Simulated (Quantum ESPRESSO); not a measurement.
```
CELL_PARAMETERS angstrom
      0.00000     4.70557     4.70557
      4.70557     0.00000     4.70557
      4.70557     4.70557     0.00000
ATOMIC_POSITIONS crystal
  K  0.50000 0.50000 0.50000
  Cs 0.75000 0.75000 0.75000
  Cs 0.25000 0.25000 0.25000
  As 0.00000 0.00000 0.00000
  F  0.77850 0.22150 0.22150
  F  0.22150 0.77850 0.77850
  F  0.22150 0.77850 0.22150
  F  0.77850 0.22150 0.77850
  F  0.22150 0.22150 0.77850
  F  0.77850 0.77850 0.22150
```
The cell comes from the Materials Project (a computed structure). It is Cs2KAsF6 in Fm-3m; whether this form has been observed was not checked. Stability against distortions was not tested.

With PBE (a modified build of Quantum ESPRESSO; gradients by PAW reconstruction on its ground state; JTH PAW datasets, 22.5 Ha):

```
quantity        PBE
------------  -----
Vzz F (a.u.)  0.760
```

Cores are frozen. Against all-electron runs on small test molecules, this scheme's |Vzz| missed by −6 to +4 % (−29 % in KF) on F.

Task: What does the LDA, on its own JTH datasets and the same geometry, give?

Result: 
| quantity | LDA | LDA − PBE |
|---|---|---|
| Vzz F (a.u.) | 0.747 | -0.013 |

As single numbers, gradients under 0.02 a.u. lie near what cutoff and mesh leave (some 0.003 a.u. in our sweeps).
